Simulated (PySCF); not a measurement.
Gas-phase reaction: BF + B₂H₆ + Cl₂ = 2 BH₂Cl + BH₂F

Energies from PySCF (xtb for GFN2), thermal terms from the rigid-rotor harmonic-oscillator model, ideal gas at 1 bar. † marks an energy on the PBE0/def2-TZVP geometry and frequencies; other levels use their own. MP2 freezes the core. All species are closed-shell singlets. B3LYP is the form with VWN-RPA correlation. BH₂Cl, BH₂F: computed as isolated molecules; such fragments, hydroxides, amides, oligomers or adducts are transient or little studied in the gas. MP2 isn't extrapolated to the basis-set limit; its ΔH°(298 K) is -478.3 kJ in def2-SVP and -432.0 kJ in def2-TZVPP. The harmonic model lacks anharmonicity and excited electronic states, which grow with temperature; levels with a mode under 35 cm⁻¹ are left out.

```json
[
 {"level": "B3LYP/def2-TZVP†", "ΔE electronic, kJ": "-410", "ΔH°(298 K), kJ": "-416", "ΔS°(298 K), J/K": "36", "ΔG°(600 K), kJ": "-437"},
 {"level": "BLYP/def2-TZVP†", "ΔE electronic, kJ": "-396", "ΔH°(298 K), kJ": "-402", "ΔS°(298 K), J/K": "36", "ΔG°(600 K), kJ": "-423"},
 {"level": "GFN2-xTB", "ΔE electronic, kJ": "-518", "ΔH°(298 K), kJ": "-519", "ΔS°(298 K), J/K": "34", "ΔG°(600 K), kJ": "-539"},
 {"level": "MP2/def2-SVP†", "ΔE electronic, kJ": "-472", "ΔH°(298 K), kJ": "-478", "ΔS°(298 K), J/K": "36", "ΔG°(600 K), kJ": "-499"},
 {"level": "PBE/def2-SVP", "ΔE electronic, kJ": "-414", "ΔH°(298 K), kJ": "-418", "ΔS°(298 K), J/K": "33", "ΔG°(600 K), kJ": "-437"},
 {"level": "PBE0/def2-QZVP†", "ΔE electronic, kJ": "-392", "ΔH°(298 K), kJ": "-398", "ΔS°(298 K), J/K": "36", "ΔG°(600 K), kJ": "-419"},
 {"level": "PBE0/def2-SVP†", "ΔE electronic, kJ": "-437", "ΔH°(298 K), kJ": "-443", "ΔS°(298 K), J/K": "36", "ΔG°(600 K), kJ": "-464"},
 {"level": "LDA/def2-TZVP†", "ΔE electronic, kJ": "-361", "ΔH°(298 K), kJ": "-367", "ΔS°(298 K), J/K": "36", "ΔG°(600 K), kJ": "-388"},
 {"level": "ωB97M-V/def2-TZVP†", "ΔE electronic, kJ": "-392", "ΔH°(298 K), kJ": "-397", "ΔS°(298 K), J/K": "36", "ΔG°(600 K), kJ": "-419"}
]
```
ΔH° is lowest at GFN2-xTB and highest at LDA/def2-TZVP†. No reference value is set beside these.
